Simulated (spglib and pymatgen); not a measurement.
**LiSm$_{2}$RuO$_{6}$ structure problem**

LiSm₂RuO₆: monoclinic, a = 5.4030 Å, b = 5.7865 Å, c = 9.3764 Å, α = 90.00°, β = 124.67°, γ = 90.00°.

Question: Give the spacings of the planes (-1 3 -1) and (-1 2 2) and the angle between them.

Answer: d(-1 3 -1) = 1.645 Å, d(-1 2 2) = 2.418 Å, angle between normals 44.4°; both lie in the zone [831].

Question: Compute d for (331) and (3 -1 2) and their interplanar angle.

Answer: d(331) = 1.090 Å, d(3 -1 2) = 1.153 Å, angle between normals 46.3°; both lie in the zone [7 -3 -12].

Question: Compute d for (223) and (0 2 -1) and their interplanar angle.

Answer: d(223) = 1.219 Å, d(0 2 -1) = 2.709 Å, angle between normals 83.2°; both lie in the zone [-4 1 2].

The structure is the DFT-relaxed one (GGA, GGA+U or r2SCAN) of Materials Project entry mp-1210954. By spglib and pymatgen, symprec 0.01 Å.
